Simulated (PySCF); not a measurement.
Gas-phase reaction: SiF2 + 3 Cl ⇌ SiCl3 + F2

Energies from PySCF, thermal terms from the rigid-rotor harmonic-oscillator model, ideal gas at 1 bar. The comparison is the NASA 1993 polynomial table, which mixes measured and estimated data. After a fit of one offset per element over all species, the range-separated, M06-2X, PBE0/def2-QZVP and CCSD(T)/def2-TZVPP enthalpies, where run, lie to one side of the table for SiF2 (-43 kJ/mol), SiCl3 (+68 kJ/mol): a fault of the table's entry, another state or a shared error of the levels is possible; this was not checked at source. † marks an energy on the PBE0/def2-TZVP geometry and frequencies. CCSD(T) freezes the core. Open shells (unrestricted): Cl (multiplicity 2), SiCl3 (multiplicity 2); the rest are closed-shell singlets. Spin-orbit splitting is ignored; it lowers the true energy and changes the entropy of Cl. For this reaction the table lies outside the span of B3LYP, CCSD(T), M06-2X, MP2, PBE0, r2SCAN, ωB97M-V, ωB97X-V in their largest bases here; which side is off was not settled. CCSD(T) isn't extrapolated to the basis-set limit. The table's entry may be an old estimate for SiF2, SiCl3 (not checked at source).

M06-2X/def2-TZVP† gives ΔH°(298 K) = -60.6 kJ.

Problem. What does CCSD(T)/def2-SVP† give, and where does the table lie?

Solution. CCSD(T)/def2-SVP†: -6.8 kJ. Table: -166.4 kJ.
